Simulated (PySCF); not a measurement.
Gas-phase reaction: 3 ZrCl4.H2O + ZrO2 + O → 4 ZrCl3OH + 2 OH

Computed with PySCF and rigid-rotor harmonic-oscillator thermochemistry at 1 bar. † marks an energy on the PBE0/def2-TZVP geometry and frequencies. MP2 freezes the core. Open shells (unrestricted): O (multiplicity 3), OH (multiplicity 2); the rest are closed-shell singlets. Spin-orbit splitting is ignored; it lowers the true energy and changes the entropy of O, OH. B3LYP is the form with VWN-RPA correlation. Zr: scalar-relativistic def2 core potential, no spin-orbit coupling. Adducts (ZrCl4.H2O) have no counterpoise correction, and HF, PBE, BLYP, B3LYP and PBE0 lack dispersion. ZrCl4.H2O, ZrCl3OH: computed as isolated molecules; such fragments, hydroxides, amides, oligomers or adducts are transient or little studied in the gas. MP2 isn't extrapolated to the basis-set limit.

MP2/def2-TZVPP† gives ΔH°(298 K) = -325 kJ.

Question: What do M06-2X/def2-TZVP†, MP2/def2-SVP†, B3LYP/def2-TZVP† give?

Answer: M06-2X/def2-TZVP†: -412 kJ; MP2/def2-SVP†: -323 kJ; B3LYP/def2-TZVP†: -464 kJ. For scale, ΔH°(298 K) is -325 kJ at this level, -431 kJ at ωB97M-V/def2-TZVP†, and runs from -572 to -323 kJ over the 17 levels computed.
